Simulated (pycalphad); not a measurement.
All values are pycalphad results on the COST 507 light-alloy database (1999) (1 atm), not direct measurements. These are 1990s assessments: newer ones move some temperatures and phases. Amounts are mole fractions of atoms. Kinetics are ignored, which matters at the lower temperatures.

Q: Give the equilibrium state of W-13.27Al (at.%) at 1850 K.

A: bcc, fraction 0.953, with 10.6 Al at.%; AL2W, fraction 0.047, with 66.7 Al at.%.

Q: Give the equilibrium state of W-13.27Al (at.%) at 725 K.

A: bcc, fraction 0.886, with 4.7 Al at.%; AL4W, fraction 0.114, with 80.0 Al at.%.

Database names, with the compositions (at.%) that they take in these runs: AL2W: Al 67 W 33; AL4W: Al 80 W 20.
